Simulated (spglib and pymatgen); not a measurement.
The cell below is in an arbitrary setting: basis, origin, orientation and order of atoms are not standard.

```
TmB2Ru
1.0
   -5.85785     5.28656     0.00000
    5.85785     5.28656    -6.31439
    5.85785     0.00000    -6.31439
B Ru Tm
8 4 4
Cartesian
  0.84658   4.71355  -6.14270
 -2.08235   4.71355  -2.52266
  3.77550   6.47027  -8.83705
  8.07446   3.82699  -9.29990
  5.14554   3.82699  -5.67986
  2.21661   2.07027  -2.98551
  0.84658   6.47027  -6.14270
  5.14554   2.07027  -5.67986
  4.85938   5.59191  -7.05949
 -3.92740   5.59191  -1.60588
  6.99058   8.23519 -11.07746
  4.06166   8.23519 -10.21668
  8.78765   5.59191 -11.18752
  0.00088   5.59191  -3.79223
  5.99123   2.94863  -8.03033
  3.06231   8.23519  -6.94943
```

Task: Determine the space group and list the independent atoms.

Result: Orthorhombic, point group mmm, Pearson symbol oP16; the primitive cell holds 16 atoms. Sites, in one of the equivalent choices of origin:

Space group Pnma (No. 62); a = 5.858 Å, b = 5.287 Å, c = 6.314 Å, α = β = γ = 90.00°

```csv
atom,site,symmetry,x,y,z
Tm,4c,.m.,0.0113,0.2500,0.3356
B,8d,1,0.1331,0.5838,0.0366
Ru,4c,.m.,0.1819,0.2500,0.8182
```

Structure: Materials Project mp-1188615, relaxed with DFT. (spglib and pymatgen; tolerance 0.01 Å.)
